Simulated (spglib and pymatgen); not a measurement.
Film: ErGa2Pd, Cmcm (No. 63), a = 4.3796 Å, b = 10.0329 Å, c = 6.5314 Å, α = β = γ = 90.00°.

Substrate: MgO, Fm-3m (No. 225), a = b = c = 4.1940 Å, α = β = γ = 90.00°; face (001).

**Question.** Find a small coincidence cell for low-index faces of ErGa2Pd on MgO (001), and its misfit.

**Answer.** One answer among several that fit: lattice matching after Zur and McGill, cells up to 250 Å², about 3 % in length and 1 % in angle, strain as put on the film; geometry alone, chemistry at the interface ignored.

```
film face  film meshes  substrate meshes  area (Å²)  side 1 (Å)  side 2 (Å)  angle (°)  strain 1 (%)  strain 2 (%)
---------  -----------  ----------------  ---------  ----------  ----------  ---------  ------------  ------------
(100)                2                15      131.9        6.63       19.89       90.0          +1.5          -0.9
(010)                3                10       87.9        6.63       13.26       90.0          +1.5          +0.9
(001)               10                26      228.7        8.39       27.34       85.6          +1.5          +2.6
(110)                6                24      211.1        8.39       25.51       80.5          -1.6          +0.1
```

MgO: The structure is the DFT-relaxed one (GGA, GGA+U or r2SCAN) of Materials Project entry mp-1265.

Coordinates from mp-1079745 of the Materials Project (computed, not measured). Worked out with spglib and pymatgen to 0.01 Å.
